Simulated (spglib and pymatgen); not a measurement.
# BaV$_{3}$O$_{8}$: a form to analyse

Space group P2₁/m (No. 11); a = 7.443 Å, b = 5.543 Å, c = 8.245 Å, α = γ = 90.00°, β = 107.12°

```
atom  site  symmetry       x       y       z
----  ----  --------  ------  ------  ------
Ba      2e         m  0.2848  0.2500  0.5968
V       2e         m  0.4284  0.2500  0.1360
V       2e         m  0.9157  0.2500  0.1812
V       2e         m  0.2058  0.7500  0.2808
O       4f         1  0.0245  0.0021  0.2997
O       4f         1  0.3661  0.5033  0.2268
O       2e         m  0.0677  0.7500  0.0143
O       2e         m  0.6708  0.7500  0.0700
O       2e         m  0.6732  0.2500  0.5146
O       2e         m  0.6810  0.2500  0.1866
```

**Question.** Compute the powder pattern for neutron radiation (λ = 1.5401 Å).

**Answer.** Simulated powder pattern, neutron, λ = 1.5401 Å (kinematic, ideal powder, no thermal factors, coherent scattering alone; the 30 strongest lines at most, above 1 %, up to 2θ = 90°):

| 2θ (°) | I/Imax (%) | hkl |
|---|---|---|
| 35.99 | 53 | (-2 0 3) |
| 37.76 | 85 | (121) |
| 37.86 | 24 | (013) |
| 37.90 | 84 | (300) |
| 39.60 | 50 | (-2 1 3) |
| 39.72 | 100 | (022) |
| 39.89 | 56 | (103) |
| 40.74 | 54 | (-2 2 1) |
| 41.25 | 35 | (220) |
| 43.22 | 15 | (113) |
| 43.51 | 28 | (-2 2 2) |
| 50.73 | 41 | (-3 2 2)+(-3 0 4) |
| 61.08 | 28 | (322) |
| 61.31 | 16 | (-4 1 4) |
| 62.19 | 18 | (313) |
| 62.50 | 24 | (-2 3 3) |
| 66.49 | 18 | (-2 2 5) |
| 67.02 | 20 | (-5 1 3) |
| 67.52 | 46 | (040) |
| 69.47 | 22 | (323) |
| 72.07 | 17 | (-5 2 2) |
| 73.60 | 25 | (125) |
| 74.95 | 37 | (520) |
| 75.98 | 16 | (-4 2 5) |
| 77.66 | 17 | (-2 2 6) |
| 78.96 | 31 | (-2 4 3) |
| 79.88 | 16 | (116) |
| 80.13 | 53 | (340) |
| 80.13 | 16 | (-4 3 4)+(-3 2 6) |
| 81.39 | 38 | (143)+(-6 0 4) |

The structure is the DFT-relaxed one (GGA, GGA+U or r2SCAN) of Materials Project entry mp-29037. By spglib and pymatgen, symprec 0.01 Å.
